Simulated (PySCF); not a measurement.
Gas-phase reaction: 2 SnF2 + F2 = 2 SnF3

Computed with PySCF and rigid-rotor harmonic-oscillator thermochemistry at 1 bar. † marks an energy on the PBE0/def2-TZVP geometry and frequencies. CCSD(T) freezes the core. Open shells (unrestricted): SnF3 (multiplicity 2); the rest are closed-shell singlets. Sn: scalar-relativistic def2 core potential, no spin-orbit coupling. SnF3: computed as isolated molecules; such fragments, hydroxides, amides, oligomers or adducts are transient or little studied in the gas. CCSD(T) isn't extrapolated to the basis-set limit; its ΔH°(298 K) is -332.5 kJ in def2-SVP and -342.4 kJ in def2-TZVPP. The harmonic model lacks anharmonicity and excited electronic states, which grow with temperature; levels with a mode under 35 cm⁻¹ are left out.

ΔH° and ΔS° at 298 K: CCSD(T)/def2-TZVPP† -342 kJ, -134 J/K; HF/def2-TZVP† -450 kJ, -134 J/K; M06-2X/def2-TZVP† -417 kJ, -134 J/K.

Problem. With the heat capacities included, give log10 K (1 bar) at 600, 800, 1200, 1800, 2500 K from CCSD(T)/def2-TZVPP†, HF/def2-TZVP†, M06-2X/def2-TZVP†.

Solution. 
| T (K) | CCSD(T)/def2-TZVPP† | HF/def2-TZVP† | M06-2X/def2-TZVP† |
|---|---|---|---|
| 600 | 22.9 | 32.3 | 29.4 |
| 800 | 15.6 | 22.6 | 20.5 |
| 1200 | 8.3 | 13.0 | 11.6 |
| 1800 | 3.5 | 6.7 | 5.7 |
| 2500 | 0.9 | 3.2 | 2.5 |
